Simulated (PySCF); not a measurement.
Gas-phase reaction: WO2(OH)2 + 2 Cl → WO2Cl2 + 2 OH

Computed with PySCF and rigid-rotor harmonic-oscillator thermochemistry at 1 bar. † marks an energy on the PBE0/def2-TZVP geometry and frequencies. CCSD(T) freezes the core. Open shells (unrestricted): Cl (multiplicity 2, electronic degeneracy 6), OH (multiplicity 2, electronic degeneracy 4); the rest are closed-shell singlets. Spin-orbit splitting is ignored; it lowers the true energy and changes the entropy of Cl, OH. W: scalar-relativistic def2 core potential, no spin-orbit coupling. No R ln 2 is added for the mirror-image form of WO2(OH)2. CCSD(T) isn't extrapolated to the basis-set limit; its ΔH°(298 K) is 105.3 kJ in def2-SVP and 92.4 kJ in def2-TZVPP. The harmonic model lacks anharmonicity and excited electronic states, which grow with temperature; levels with a mode under 35 cm⁻¹ are left out. Soft modes under 120 cm⁻¹ make the harmonic entropy rough for WO2Cl2. Warning, large T1 diagnostic: WO2(OH)2, WO2Cl2 (CCSD(T)/def2-TZVPP†).

| level | ΔE electronic, kJ | ΔH°(298 K), kJ | ΔS°(298 K), J/K | ΔG°(800 K), kJ |
|---|---|---|---|---|
| BLYP/def2-TZVP† | 115 | 101 | 38 | 72 |
| CCSD(T)/def2-TZVPP† | 106 | 92 | 38 | 64 |
| PBE/def2-TZVP† | 99 | 86 | 38 | 57 |
| r2SCAN/def2-TZVP† | 79 | 65 | 38 | 36 |
| ωB97M-V/def2-TZVP† | 100 | 86 | 38 | 57 |
ΔH° is lowest at r2SCAN/def2-TZVP† and highest at BLYP/def2-TZVP†. No reference value is set beside these.
